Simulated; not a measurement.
Method: PBE (plane waves, PAW).

Input of a path-integral MD segment:

Input for a build of the program from before 0.2:
```yaml
crystal:
  lattice:
    - [8.507244, 0.0, 0.0]
    - [0.0, 8.507244, 0.0]
    - [0.0, 0.0, 8.507244]
  atoms:
    - { symbol: Mg, position_ang: [-0.00243124, -0.19982108, -0.12131594] }
    - { symbol: O, position_ang: [2.13325427, 0.04056456, -0.22296415] }
    - { symbol: Mg, position_ang: [-0.17212847, 1.87189351, 1.99408981] }
    - { symbol: O, position_ang: [2.0030556, 2.08383877, 1.96707926] }
    - { symbol: Mg, position_ang: [1.88813994, -0.17872333, 1.97308198] }
    - { symbol: O, position_ang: [-0.08829698, -0.13655043, 1.92961015] }
    - { symbol: Mg, position_ang: [2.14624776, 2.02885919, -0.28887636] }
    - { symbol: O, position_ang: [-0.02041008, 1.83371774, -0.38439518] }
    - { symbol: Mg, position_ang: [0.03286982, -0.18735913, 4.16902295] }
    - { symbol: O, position_ang: [2.14986885, -0.14058854, 4.21179645] }
    - { symbol: Mg, position_ang: [0.02224631, 1.88790412, 6.17652699] }
    - { symbol: O, position_ang: [2.13030739, 2.09812165, 6.19197115] }
    - { symbol: Mg, position_ang: [1.95987233, -0.16101167, 6.24735278] }
    - { symbol: O, position_ang: [-0.03378213, -0.17450754, 6.09877025] }
    - { symbol: Mg, position_ang: [2.09052955, 1.89560435, 3.99158114] }
    - { symbol: O, position_ang: [-0.04431684, 1.84706153, 4.11227717] }
    - { symbol: Mg, position_ang: [0.00210127, 4.09023104, -0.33057438] }
    - { symbol: O, position_ang: [1.94406771, 4.09247191, -0.21116682] }
    - { symbol: Mg, position_ang: [-0.18113508, 6.14798255, 1.89575518] }
    - { symbol: O, position_ang: [1.9583272, 6.16803772, 1.81828129] }
    - { symbol: Mg, position_ang: [1.99027183, 4.09452914, 1.86430531] }
    - { symbol: O, position_ang: [-0.18919624, 3.97792553, 1.80045778] }
    - { symbol: Mg, position_ang: [2.0666181, 6.10388707, -0.23596951] }
    - { symbol: O, position_ang: [-0.03151057, 6.30209662, -0.2159971] }
    - { symbol: Mg, position_ang: [-0.07109951, 3.8255624, 3.94298639] }
    - { symbol: O, position_ang: [1.97180555, 4.17755975, 4.05444047] }
    - { symbol: Mg, position_ang: [-0.01044582, 6.23278664, 6.15149023] }
    - { symbol: O, position_ang: [2.02336351, 6.20687205, 6.24139309] }
    - { symbol: Mg, position_ang: [1.96254275, 4.08212754, 6.0547533] }
    - { symbol: O, position_ang: [-0.10640187, 4.12526445, 6.19928396] }
    - { symbol: Mg, position_ang: [2.13289835, 6.10967576, 3.9930109] }
    - { symbol: O, position_ang: [0.02863874, 6.20307081, 4.0062469] }
    - { symbol: Mg, position_ang: [4.08011391, -0.01201253, -0.13736768] }
    - { symbol: O, position_ang: [6.14690749, -0.05806603, -0.11096527] }
    - { symbol: Mg, position_ang: [4.03837805, 2.02427465, 2.00554798] }
    - { symbol: O, position_ang: [6.43691058, 2.01211818, 1.95606146] }
    - { symbol: Mg, position_ang: [6.23568706, -0.16138427, 1.92991682] }
    - { symbol: O, position_ang: [4.18277302, -0.23951898, 1.96610607] }
    - { symbol: Mg, position_ang: [6.29240307, 2.06542141, -0.20646636] }
    - { symbol: O, position_ang: [4.1474347, 1.97893242, -0.18166617] }
    - { symbol: Mg, position_ang: [4.29111213, -0.1951754, 4.13331551] }
    - { symbol: O, position_ang: [6.37457206, -0.09004417, 4.01912071] }
    - { symbol: Mg, position_ang: [4.22748415, 2.02005909, 6.13893285] }
    - { symbol: O, position_ang: [6.3304416, 2.01938197, 6.12092663] }
    - { symbol: Mg, position_ang: [6.38320762, -0.09916482, 6.32640101] }
    - { symbol: O, position_ang: [4.17437801, -0.20031959, 6.18260935] }
    - { symbol: Mg, position_ang: [6.32972197, 1.86279953, 4.14737224] }
    - { symbol: O, position_ang: [4.27127269, 1.90490989, 4.11447383] }
    - { symbol: Mg, position_ang: [4.22372275, 4.11322408, -0.21926385] }
    - { symbol: O, position_ang: [6.44929939, 4.01975306, -0.25749447] }
    - { symbol: Mg, position_ang: [4.16425732, 6.21265663, 1.88165283] }
    - { symbol: O, position_ang: [6.43188887, 6.15660387, 1.95244776] }
    - { symbol: Mg, position_ang: [6.38921924, 4.06915093, 1.88599436] }
    - { symbol: O, position_ang: [4.24086254, 4.10050004, 1.99587902] }
    - { symbol: Mg, position_ang: [6.24415175, 6.20537011, -0.30018595] }
    - { symbol: O, position_ang: [4.01086575, 6.09053384, -0.38170476] }
    - { symbol: Mg, position_ang: [4.28173222, 4.0824736, 3.97515515] }
    - { symbol: O, position_ang: [6.41095975, 4.06527576, 3.99549813] }
    - { symbol: Mg, position_ang: [4.14709829, 6.18965167, 6.14209886] }
    - { symbol: O, position_ang: [6.3639774, 6.24018128, 6.19401176] }
    - { symbol: Mg, position_ang: [6.48896974, 4.08583555, 5.9973996] }
    - { symbol: O, position_ang: [4.33471557, 4.10908304, 6.0869191] }
    - { symbol: Mg, position_ang: [6.3883795, 6.29891708, 4.02189432] }
    - { symbol: O, position_ang: [4.4277992, 6.22041198, 3.94949889] }
kpoints:
  mp_grid: { grid: [1, 1, 1] }
basis:
  ecutwfc: 420
  ecutrho_ratio: 4
  xc_grid: 2
hamiltonian:
  xc: pbe
  pseudopotentials: { kind: paw }
scf:
  occupations: { method: fermi_dirac, width: 0.0517 }
  n_bands: 269
  lower_state_search: "off"
md:
  timestep: 1.0
  n_steps: 210
  ensemble: nvt_langevin
  temperature: 600.0
  friction: 0.0234
  initial_velocities: maxwell_boltzmann
  seed: 494689
  beads: auto
  quantum_up_to: 780.0
output:
  stress: true
```

Lines of its output, one a step:

```
5 beads hold the quantum spread of springs up to 780 cm⁻¹ to 0.46 % (root mean square; 1.0 % at the most)
md step     0: t =     0.00 fs  T =   590.6 K  F+E_penalty+E_count = -79806.70113226 eV  E_kin = 4.886028 eV  of the centre of 5 beads  E_kin of the nuclei = 4.963584 eV  beads 0.0000 Å about it  conserved = -79781.14743767 eV  P_inst = 4.3980 GPa  (8 SCF iter…
md step     1: t =     1.00 fs  T =   580.3 K  F+E_penalty+E_count = -79806.66161650 eV  E_kin = 4.800665 eV  of the centre of 5 beads  E_kin of the nuclei = 4.975720 eV  beads 0.0056 Å about it  conserved = -79781.14713197 eV  P_inst = 4.4105 GPa  (40 SCF ite…
md step     2: t =     2.00 fs  T =   602.5 K  F+E_penalty+E_count = -79806.61512017 eV  E_kin = 4.984142 eV  of the centre of 5 beads  E_kin of the nuclei = 5.006156 eV  beads 0.0106 Å about it  conserved = -79781.14702750 eV  P_inst = 4.4207 GPa  (40 SCF ite…
md step     3: t =     3.00 fs  T =   590.5 K  F+E_penalty+E_count = -79806.56160920 eV  E_kin = 4.885044 eV  of the centre of 5 beads  E_kin of the nuclei = 5.048277 eV  beads 0.0149 Å about it  conserved = -79781.14694526 eV  P_inst = 4.4303 GPa  (40 SCF ite…
md step     4: t =     4.00 fs  T =   594.0 K  F+E_penalty+E_count = -79806.50237225 eV  E_kin = 4.914035 eV  of the centre of 5 beads  E_kin of the nuclei = 5.093199 eV  beads 0.0185 Å about it  conserved = -79781.14640410 eV  P_inst = 4.4431 GPa  (40 SCF ite…
md step     5: t =     5.00 fs  T =   580.7 K  F+E_penalty+E_count = -79806.44112346 eV  E_kin = 4.803743 eV  of the centre of 5 beads  E_kin of the nuclei = 5.132694 eV  beads 0.0213 Å about it  conserved = -79781.14618453 eV  P_inst = 4.4584 GPa  (40 SCF ite…
md step     6: t =     6.00 fs  T =   580.3 K  F+E_penalty+E_count = -79806.38799752 eV  E_kin = 4.800552 eV  of the centre of 5 beads  E_kin of the nuclei = 5.172462 eV  beads 0.0237 Å about it  conserved = -79781.14631017 eV  P_inst = 4.4693 GPa  (40 SCF ite…
md step     7: t =     7.00 fs  T =   626.7 K  F+E_penalty+E_count = -79806.36195801 eV  E_kin = 5.184269 eV  of the centre of 5 beads  E_kin of the nuclei = 5.209533 eV  beads 0.0257 Å about it  conserved = -79781.14687640 eV  P_inst = 4.4599 GPa  (40 SCF ite…
md step     8: t =     8.00 fs  T =   638.6 K  F+E_penalty+E_count = -79806.35289523 eV  E_kin = 5.283068 eV  of the centre of 5 beads  E_kin of the nuclei = 5.236991 eV  beads 0.0271 Å about it  conserved = -79781.14673574 eV  P_inst = 4.4398 GPa  (40 SCF ite…
md step     9: t =     9.00 fs  T =   641.9 K  F+E_penalty+E_count = -79806.34640697 eV  E_kin = 5.310281 eV  of the centre of 5 beads  E_kin of the nuclei = 5.259175 eV  beads 0.0281 Å about it  conserved = -79781.14736367 eV  P_inst = 4.4196 GPa  (40 SCF ite…
md step    10: t =    10.00 fs  T =   647.2 K  F+E_penalty+E_count = -79806.34072970 eV  E_kin = 5.353769 eV  of the centre of 5 beads  E_kin of the nuclei = 5.281293 eV  beads 0.0291 Å about it  conserved = -79781.14734346 eV  P_inst = 4.3992 GPa  (40 SCF ite…
md step    11: t =    11.00 fs  T =   635.0 K  F+E_penalty+E_count = -79806.33873942 eV  E_kin = 5.252951 eV  of the centre of 5 beads  E_kin of the nuclei = 5.301698 eV  beads 0.0301 Å about it  conserved = -79781.14728312 eV  P_inst = 4.3802 GPa  (40 SCF ite…
md step    12: t =    12.00 fs  T =   644.8 K  F+E_penalty+E_count = -79806.32257837 eV  E_kin = 5.334588 eV  of the centre of 5 beads  E_kin of the nuclei = 5.320414 eV  beads 0.0311 Å about it  conserved = -79781.14756142 eV  P_inst = 4.3690 GPa  (40 SCF ite…
md step    13: t =    13.00 fs  T =   644.1 K  F+E_penalty+E_count = -79806.29049709 eV  E_kin = 5.328275 eV  of the centre of 5 beads  E_kin of the nuclei = 5.335544 eV  beads 0.0318 Å about it  conserved = -79781.14802192 eV  P_inst = 4.3685 GPa  (40 SCF ite…
md step    14: t =    14.00 fs  T =   664.6 K  F+E_penalty+E_count = -79806.24586107 eV  E_kin = 5.497749 eV  of the centre of 5 beads  E_kin of the nuclei = 5.343974 eV  beads 0.0323 Å about it  conserved = -79781.14830949 eV  P_inst = 4.3820 GPa  (40 SCF ite…
md step    15: t =    15.00 fs  T =   669.5 K  F+E_penalty+E_count = -79806.18272226 eV  E_kin = 5.538452 eV  of the centre of 5 beads  E_kin of the nuclei = 5.351806 eV  beads 0.0326 Å about it  conserved = -79781.14821810 eV  P_inst = 4.4110 GPa  (40 SCF ite…
md step    16: t =    16.00 fs  T =   663.3 K  F+E_penalty+E_count = -79806.10834964 eV  E_kin = 5.487220 eV  of the centre of 5 beads  E_kin of the nuclei = 5.367261 eV  beads 0.0330 Å about it  conserved = -79781.14834760 eV  P_inst = 4.4536 GPa  (40 SCF ite…
md step    17: t =    17.00 fs  T =   692.1 K  F+E_penalty+E_count = -79806.03588298 eV  E_kin = 5.725852 eV  of the centre of 5 beads  E_kin of the nuclei = 5.383477 eV  beads 0.0333 Å about it  conserved = -79781.14878030 eV  P_inst = 4.4994 GPa  (40 SCF ite…
md step    18: t =    18.00 fs  T =   668.6 K  F+E_penalty+E_count = -79805.97540975 eV  E_kin = 5.531235 eV  of the centre of 5 beads  E_kin of the nuclei = 5.392395 eV  beads 0.0334 Å about it  conserved = -79781.14844717 eV  P_inst = 4.5401 GPa  (40 SCF ite…
md step    19: t =    19.00 fs  T =   651.2 K  F+E_penalty+E_count = -79805.91949397 eV  E_kin = 5.386854 eV  of the centre of 5 beads  E_kin of the nuclei = 5.392897 eV  beads 0.0334 Å about it  conserved = -79781.14807905 eV  P_inst = 4.5765 GPa  (40 SCF ite…
md step    20: t =    20.00 fs  T =   669.9 K  F+E_penalty+E_count = -79805.85667382 eV  E_kin = 5.541903 eV  of the centre of 5 beads  E_kin of the nuclei = 5.388370 eV  beads 0.0331 Å about it  conserved = -79781.14871747 eV  P_inst = 4.6159 GPa  (40 SCF ite…
md step    21: t =    21.00 fs  T =   658.8 K  F+E_penalty+E_count = -79805.78866889 eV  E_kin = 5.450354 eV  of the centre of 5 beads  E_kin of the nuclei = 5.382566 eV  beads 0.0329 Å about it  conserved = -79781.14892151 eV  P_inst = 4.6610 GPa  (40 SCF ite…
md step    22: t =    22.00 fs  T =   639.4 K  F+E_penalty+E_count = -79805.72139274 eV  E_kin = 5.289764 eV  of the centre of 5 beads  E_kin of the nuclei = 5.375344 eV  beads 0.0326 Å about it  conserved = -79781.14795837 eV  P_inst = 4.7095 GPa  (40 SCF ite…
md step    23: t =    23.00 fs  T =   609.9 K  F+E_penalty+E_count = -79805.65731935 eV  E_kin = 5.045485 eV  of the centre of 5 beads  E_kin of the nuclei = 5.366798 eV  beads 0.0324 Å about it  conserved = -79781.14733870 eV  P_inst = 4.7652 GPa  (40 SCF ite…
md step    24: t =    24.00 fs  T =   598.1 K  F+E_penalty+E_count = -79805.60100572 eV  E_kin = 4.947757 eV  of the centre of 5 beads  E_kin of the nuclei = 5.359542 eV  beads 0.0324 Å about it  conserved = -79781.14728464 eV  P_inst = 4.8237 GPa  (40 SCF ite…
md step    25: t =    25.00 fs  T =   611.5 K  F+E_penalty+E_count = -79805.54834389 eV  E_kin = 5.058420 eV  of the centre of 5 beads  E_kin of the nuclei = 5.355024 eV  beads 0.0323 Å about it  conserved = -79781.14744803 eV  P_inst = 4.8848 GPa  (40 SCF ite…
md step    26: t =    26.00 fs  T =   601.0 K  F+E_penalty+E_count = -79805.50472157 eV  E_kin = 4.971485 eV  of the centre of 5 beads  E_kin of the nuclei = 5.354406 eV  beads 0.0323 Å about it  conserved = -79781.14674366 eV  P_inst = 4.9403 GPa  (40 SCF ite…
md step    27: t =    27.00 fs  T =   592.4 K  F+E_penalty+E_count = -79805.48549823 eV  E_kin = 4.900829 eV  of the centre of 5 beads  E_kin of the nuclei = 5.349269 eV  beads 0.0320 Å about it  conserved = -79781.14659244 eV  P_inst = 4.9774 GPa  (40 SCF ite…
md step    28: t =    28.00 fs  T =   598.6 K  F+E_penalty+E_count = -79805.49299543 eV  E_kin = 4.951720 eV  of the centre of 5 beads  E_kin of the nuclei = 5.343176 eV  beads 0.0316 Å about it  conserved = -79781.14730816 eV  P_inst = 4.9997 GPa  (40 SCF ite…
md step    29: t =    29.00 fs  T =   598.8 K  F+E_penalty+E_count = -79805.51426841 eV  E_kin = 4.953434 eV  of the centre of 5 beads  E_kin of the nuclei = 5.342525 eV  beads 0.0314 Å about it  conserved = -79781.14712175 eV  P_inst = 5.0102 GPa  (40 SCF ite…
md step    30: t =    30.00 fs  T =   595.3 K  F+E_penalty+E_count = -79805.54321494 eV  E_kin = 4.924387 eV  of the centre of 5 beads  E_kin of the nuclei = 5.343455 eV  beads 0.0313 Å about it  conserved = -79781.14662972 eV  P_inst = 5.0019 GPa  (40 SCF ite…
md step    31: t =    31.00 fs  T =   593.5 K  F+E_penalty+E_count = -79805.59145491 eV  E_kin = 4.909710 eV  of the centre of 5 beads  E_kin of the nuclei = 5.346407 eV  beads 0.0314 Å about it  conserved = -79781.14663464 eV  P_inst = 4.9737 GPa  (40 SCF ite…
md step    32: t =    32.00 fs  T =   609.0 K  F+E_penalty+E_count = -79805.66545690 eV  E_kin = 5.037693 eV  of the centre of 5 beads  E_kin of the nuclei = 5.348443 eV  beads 0.0314 Å about it  conserved = -79781.14762025 eV  P_inst = 4.9253 GPa  (40 SCF ite…
md step    33: t =    33.00 fs  T =   618.8 K  F+E_penalty+E_count = -79805.76405570 eV  E_kin = 5.119165 eV  of the centre of 5 beads  E_kin of the nuclei = 5.350285 eV  beads 0.0316 Å about it  conserved = -79781.14751829 eV  P_inst = 4.8586 GPa  (40 SCF ite…
md step    34: t =
```
